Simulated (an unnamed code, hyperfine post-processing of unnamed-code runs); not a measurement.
# 7Li NMR of paramagnetic LiCuPO4, part 2 of 2

How far does Cu shift the 7Li, 31P and 17O resonances of LiCuPO4 at 330 K?

DFT, r2SCAN, plane-wave PAW, default files, collinear spin, scalar-relativistic.

So far. Step 2 (All moments parallel): Spin density in the ac plane at fractional y = 0.158, with atoms of Cu and P and O within 0.2 Å of it.

## 3. Reversing single moments

Above the ordering point the moments are not free: their couplings set the Weiss constant, which scales every shift. Reversing one ion measures these couplings, and shows at once how much of each shift that ion sends.

The input, input.yaml:

```yaml
crystal:
  lattice:
    - [5.773734, 0.0, 0.0]
    - [1.261109, 5.984864, 0.0]
    - [1.70384, 1.860571, 8.882916]
  atoms:
    - { symbol: Cu, position: [0.7524472852, 0.0217782024, 0.2459080528], spin: -0.7 }
    - { symbol: Cu, position: [0.2659017468, 0.8417202267, 0.3714152049], spin: 0.7 }
    - { symbol: Cu, position: [0.7340982532, 0.1582797733, 0.6285847951], spin: 0.7 }
    - { symbol: Cu, position: [0.2475527148, 0.9782217976, 0.7540919472], spin: 0.7 }
    - { symbol: P, position: [0.1889011599, 0.1753803092, 0.0627732738] }
    - { symbol: P, position: [0.3385533165, 0.2965778429, 0.4377653089] }
    - { symbol: P, position: [0.6614466835, 0.7034221571, 0.5622346911] }
    - { symbol: P, position: [0.8110988401, 0.8246196908, 0.9372267262] }
    - { symbol: O, position: [0.3541064678, 0.3315333591, 0.0754788652] }
    - { symbol: O, position: [0.92134693, 0.2633084749, 0.1259784999] }
    - { symbol: O, position: [0.8094677784, 0.8203934407, 0.1055171879] }
    - { symbol: O, position: [0.2593213067, 0.9269680446, 0.1499315481] }
    - { symbol: O, position: [0.190693149, 0.141334807, 0.4009726401] }
    - { symbol: O, position: [0.612127597, 0.2403683302, 0.3795223629] }
    - { symbol: O, position: [0.2330824398, 0.5423204273, 0.3726266811] }
    - { symbol: O, position: [0.6735409807, 0.7422666015, 0.3878754286] }
    - { symbol: O, position: [0.3264590193, 0.2577333985, 0.6121245714] }
    - { symbol: O, position: [0.7669175602, 0.4576795727, 0.6273733189] }
    - { symbol: O, position: [0.387872403, 0.7596316698, 0.6204776371] }
    - { symbol: O, position: [0.809306851, 0.858665193, 0.5990273599] }
    - { symbol: O, position: [0.7406786933, 0.0730319554, 0.8500684519] }
    - { symbol: O, position: [0.1905322216, 0.1796065593, 0.8944828121] }
    - { symbol: O, position: [0.07865307, 0.7366915251, 0.8740215001] }
    - { symbol: O, position: [0.6458935322, 0.6684666409, 0.9245211348] }
    - { symbol: Li, position: [0.3163996301, 0.6603679764, 0.0455990957] }
    - { symbol: Li, position: [0.8139775167, 0.5061777505, 0.2563383852] }
    - { symbol: Li, position: [0.1860224833, 0.4938222495, 0.7436616148] }
    - { symbol: Li, position: [0.6836003699, 0.3396320236, 0.9544009043] }
magnetization:
  spin_polarized: true
kpoints:
  mp_grid: { grid: [4, 4, 3] }
scf:
  lower_state_search: "off"
  occupations: { method: fermi_dirac, width: 0.02 }
hamiltonian:
  xc: r2scan
output:
  efg:
    contact_densities: true
    quadrupole_moments_barn: { Cu: -0.22, O: -0.02558, Li: -0.0401 }
  forces: false
```

On the command line:

```sh
> dft run input.yaml --threads 4 --pin off --max-ram 16384MiB --backend cpu --events-out ev --progress --plain --runs-dir out
```

Output:

```text
[a pick of lines, long numbers rounded; other set-up, energy and force rows are left out]
[...]
atom   1  Cu V_zz =   -10.980831   η = 0.1449   by run symmetry: allowed   C_q = +58.4134 MHz
[...]
atom   2  Cu V_zz =   -14.561575   η = 0.2199   by run symmetry: allowed   C_q = +77.4614 MHz
[...]
atom   3  Cu V_zz =   -14.581261   η = 0.2408   by run symmetry: allowed   C_q = +77.5661 MHz
[...]
atom   4  Cu V_zz =   -10.861890   η = 0.1458   by run symmetry: allowed   C_q = +57.7807 MHz
[...]
atom   5  P  V_zz =    -2.333836   η = 0.6080   by run symmetry: allowed
[...]
atom   6  P  V_zz =    -1.449806   η = 0.5771   by run symmetry: allowed
[...]
atom   7  P  V_zz =    -1.447191   η = 0.5698   by run symmetry: allowed
[...]
atom   8  P  V_zz =    -2.330755   η = 0.6128   by run symmetry: allowed
[...]
atom   9  O  V_zz =    +8.555632   η = 0.2168   by run symmetry: allowed   C_q = -5.2918 MHz
[...]
atom  14  O  V_zz =    +8.436212   η = 0.7429   by run symmetry: allowed   C_q = -5.2180 MHz
[...]
atom  15  O  V_zz =   +10.231669   η = 0.3346   by run symmetry: allowed   C_q = -6.3285 MHz
[...]
atom  16  O  V_zz =    +8.560353   η = 0.3647   by run symmetry: allowed   C_q = -5.2948 MHz
[...]
atom  21  O  V_zz =    +9.433176   η = 0.7385   by run symmetry: allowed   C_q = -5.8346 MHz
[...]
atom  22  O  V_zz =   +10.156503   η = 0.6641   by run symmetry: allowed   C_q = -6.2820 MHz
[...]
atom  23  O  V_zz =    +8.905526   η = 0.7073   by run symmetry: allowed   C_q = -5.5083 MHz
[...]
atom  24  O  V_zz =    +8.557560   η = 0.2148   by run symmetry: allowed   C_q = -5.2930 MHz
[...]
atom  25  Li V_zz =    -0.181923   η = 0.7462   by run symmetry: allowed   C_q = +0.1764 MHz
[...]
atom  26  Li V_zz =    +0.240847   η = 0.6790   by run symmetry: allowed   C_q = -0.2335 MHz
[...]
atom  27  Li V_zz =    +0.240854   η = 0.6786   by run symmetry: allowed   C_q = -0.2335 MHz
[...]
atom  28  Li V_zz =    -0.181904   η = 0.7464   by run symmetry: allowed   C_q = +0.1764 MHz
[...]
```

It took 3.4 min on 4 threads of Arm Neoverse V2, shared host; peak memory 3.1 GiB; 13 min of CPU time.

The parallel state has -39493.3289 eV at zero smearing. Each flip reverses one ion with all its periodic images. It gives an energy and, by half the change of the contact field, the share of that set of ions in each shift at 330 K (ppm; atoms of one site can get unlike shares):

| atom reversed | energy (eV) | change (meV) | Li(1) | Li(2) | P(1) | P(2) | O(1) | O(2) | O(3) |
| --- | --- | --- | --- | --- | --- | --- | --- | --- | --- |
| Cu1 | -39493.3403 | -11.4 | -10 / -2.9 | -84 / -1.8 | -262 / 973 | 169 / 442 | 146 / 246 | 89 / 7430 | 68 / 9850 |
| Cu2 | -39493.3230 | 5.9 | -0.6 / 17 | -4.5 / 17 | -249 / -16 | -304 / 1490 | -94 / 42 | -84 / 14 | -71 / 331 |

In mean-field theory Θ = ΔE (S + 1) / (6 S k_B), as a plain mean over the flips, not weighted by how often each ion occurs: Θ = -16 K. Couplings between an ion and its own images are missing, but in this cell they lie beyond the nearest magnetic neighbours. Θ = 0 is used for the shifts.

## 4. Cost against result

Spin transfer to the ligands hangs on how far the functional delocalises the open shell, so other levels show how much the fields depend on it.

Contact fields (T) with all moments parallel; times on 4 threads of Arm Neoverse V2, shared host. Each level takes the cutoff that its files ask for.

| level | moment (μB) | time | Li(1) | Li(2) | P(1) | P(2) | O(1) | O(2) |
| --- | --- | --- | --- | --- | --- | --- | --- | --- |
| r2SCAN | 4.00 | 2.2 min | 0.00184 | -0.0364 | 0.222 | 0.872 | 0.168 | 3.66 |
| PBEsol | 4.00 | 63 s | 0.0155 | -0.0238 | 0.205 | 0.817 | 0.0973 | 3.09 |
| LDA +U Cu 4 eV | 4.00 | 88 s | 0.0110 | -0.0297 | 0.154 | 0.850 | 0.0862 | 3.03 |

## 5. Scaling to the paramagnet

The shift is δ = B · g μB (S + 1) / (3 k_B (T − Θ)) with g = 2; at 330 K and Θ = 0 K one tesla gives 2035 ppm. The anisotropy is a sum over point dipoles on the Cu ions, scaled alike; on atoms bound to Cu, spin in their own p shell adds an anisotropy that this leaves out.

| site | nucleus | δ_iso (ppm) | with the calculated Θ | reduced anisotropy (ppm) | asymmetry |
| --- | --- | --- | --- | --- | --- |
| Li(1) | 7Li | 3.7 | 3.6 | 161 | 0.62 |
| Li(2) | 7Li | -74 | -71 | 228 | 0.12 |
| P(1) | 31P | 452 | 431 | 164 | 0.76 |
| P(2) | 31P | 1770 | 1690 | 113 | 0.66 |
| O(1) | 17O | 341 | 326 | 110 | 0.10 |
| O(2) | 17O | 7460 | 7110 | 479 | 0.07 |
| O(3) | 17O | 10200 | 9700 | 505 | 0.13 |
| O(4) | 17O | 8900 | 8480 | 473 | 0.65 |
| O(5) | 17O | 6960 | 6630 | 447 | 0.34 |
| O(6) | 17O | 11600 | 11100 | 441 | 0.40 |
| O(7) | 17O | 7290 | 6950 | 619 | 0.20 |
| O(8) | 17O | 7630 | 7280 | -393 | 0.79 |

The reduced anisotropy is δ_zz − δ_iso, with zz the principal value farthest from δ_iso. The Weiss constant adds its own doubt: exchange couplings from semilocal functionals can miss even their sign, and a Θ lower by 100 K would lower every shift by 23 %.

7Li MAS at 11.7 T (193.6 MHz), 60 kHz, 330 K; contact and dipolar shift alone, no orbital or quadrupolar part; lines under 1.5 % of the strongest are left out. NMR lines, with heights relative to the strongest:

| position (ppm) | label | intensity |
| --- | --- | --- |
| -384.0 | Li(2) -1 | 3.9 |
| -306.1 | Li(1) -1 | 2.1 |
| -74.1 | Li(2) centre | 97 |
| 3.7 | Li(1) centre | 100 |
| 235.8 | Li(2) +1 | 3.2 |
| 313.6 | Li(1) +1 | 2.0 |

31P MAS at 11.7 T (201.8 MHz), 60 kHz, 330 K; contact and dipolar shift alone, no orbital or quadrupolar part; lines under 1.5 % of the strongest are left out. NMR lines, with heights relative to the strongest:

| position (ppm) | label | intensity |
| --- | --- | --- |
| 154.8 | P(1) -1 | 2.4 |
| 452.1 | P(1) centre | 97 |
| 749.3 | P(1) +1 | 2.3 |
| 1773.9 | P(2) centre | 100 |

## 6. Outcome

```yaml
spin_of_cu: 0.50
weiss_constant_mean_field_rough_not_used: -16 K
7li_contact_shift_at_330_k_theta_0_k: 3.7, -74 ppm
31p_contact_shift_at_330_k_theta_0_k: 452, 1770 ppm
17o_contact_shift_at_330_k_theta_0_k: 341, 7460, 10200, 8900, 6960, 11600, 7290, 7630 ppm
```

In words: At 330 K the Cu moments shift 7Li on Li(1) by 3.7 ppm, 7Li on Li(2) by -74 ppm, 31P on P(1) by 452 ppm, 31P on P(2) by 1770 ppm, 17O on O(1) by 341 ppm and 17O on O(2) by 7460 ppm, scaled with a pure Curie law. No measured Weiss constant is at hand, and the one from single flips is too rough to scale with, so the shifts are given for a pure Curie law; each 30 K of Θ would move them by about 9 %. The calculated Θ of -16 K would multiply them by 0.95. Over the levels shown that keep the moment, the field at Li(1) runs from 0.00184 T (r2SCAN) to 0.0155 T (PBEsol). 1 further run of this session (trial settings, or flips that did not finish) is not shown. The shift of Li(2) is negative: the spin density at the nucleus is opposite to the Cu moments, the mark of spin polarisation outweighing delocalisation. All this holds only well above the ordering temperature and the strongest exchange, neither of which is computed. The orbital (chemical) shift and the pseudocontact shift from g anisotropy are not included. g = 2 is used; Cu²⁺ has g near 2.2, which would raise the shifts by about a tenth. For anions bound to the magnetic ion the point-dipole anisotropy lacks the spin in their own p orbitals, and their lines are broad and relax fast. On O(1), O(2), O(4) and O(5) total and valence fields differ by over a quarter of the total (by up to 2.1 times the total); that core part hangs on the functional and on the program's treatment of the cores, and where it exceeds the total neither size nor sign of the shift is settled. The dipole sum is for a spherical crystallite; bulk susceptibility, which broadens real lines, and quadrupolar couplings are left out.

[Logs are printed without paths, hosts, clocks, repeated set-up lines and the standing remarks that a program may print on its own settings, such as how far it seeks lower states.]

[Hosts, paths, dates, database ids (printed as entryN), source tags and the programs' standing remarks are cut or masked in the printed files.]
